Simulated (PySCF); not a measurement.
Gas-phase reaction: 5 HCN → 2 NH + 3 CN + C2H3 (vinyl)

Method: PySCF energies (xtb for GFN2) plus ideal-gas RRHO corrections (1 bar). Table values come from the NASA 1993 polynomials. After a fit of one offset per element over all species, the range-separated, M06-2X, PBE0/def2-QZVP and CCSD(T)/def2-TZVPP enthalpies, where run, lie to one side of the table for CN (+32 kJ/mol): a fault of the table's entry, another state or a shared error of the levels is possible; this was not checked at source. † marks an energy on the PBE0/def2-TZVP geometry and frequencies; other levels use their own. Open shells (unrestricted): NH (multiplicity 3), CN (multiplicity 2), C2H3 (vinyl) (multiplicity 2); the rest are closed-shell singlets. GFN2 has no spin-polarisation term. The harmonic model lacks anharmonicity and excited electronic states, which grow with temperature; levels with a mode under 35 cm⁻¹ are left out. The table's entry may be an old estimate for NH, CN, C2H3 (vinyl) (not checked at source).

ΔH° and ΔS° at 298 K: table 1660 kJ, 195 J/K; GFN2-xTB 1982 kJ, 197 J/K; PBE/def2-SVP 1672 kJ, 196 J/K; PBE/def2-TZVP† 1661 kJ, 197 J/K; PBE0/def2-QZVP† 1638 kJ, 197 J/K.

Task: With the heat capacities included, give log10 K at 500, 800, 1200, 1600, 2000 K for each.

Result: 
```json
[
 {"T (K)": "500", "table": "-163.2", "GFN2-xTB": "-196.7", "PBE/def2-SVP": "-164.4", "PBE/def2-TZVP†": "-163.2", "PBE0/def2-QZVP†": "-160.8"},
 {"T (K)": "800", "table": "-98.2", "GFN2-xTB": "-119.0", "PBE/def2-SVP": "-98.8", "PBE/def2-TZVP†": "-98.1", "PBE0/def2-QZVP†": "-96.6"},
 {"T (K)": "1200", "table": "-62.1", "GFN2-xTB": "-75.9", "PBE/def2-SVP": "-62.5", "PBE/def2-TZVP†": "-61.9", "PBE0/def2-QZVP†": "-60.9"},
 {"T (K)": "1600", "table": "-44.1", "GFN2-xTB": "-54.3", "PBE/def2-SVP": "-44.3", "PBE/def2-TZVP†": "-43.9", "PBE0/def2-QZVP†": "-43.2"},
 {"T (K)": "2000", "table": "-33.3", "GFN2-xTB": "-41.5", "PBE/def2-SVP": "-33.5", "PBE/def2-TZVP†": "-33.1", "PBE0/def2-QZVP†": "-32.5"}
]
```
Ten kJ in ΔG° is worth 1.04 decades in K at 500 K and 0.26 at 2000 K. Holding ΔH° and ΔS° at their 298 K values would give -33.2 (table), -41.5 (GFN2-xTB), -33.4 (PBE/def2-SVP) at 2000 K.
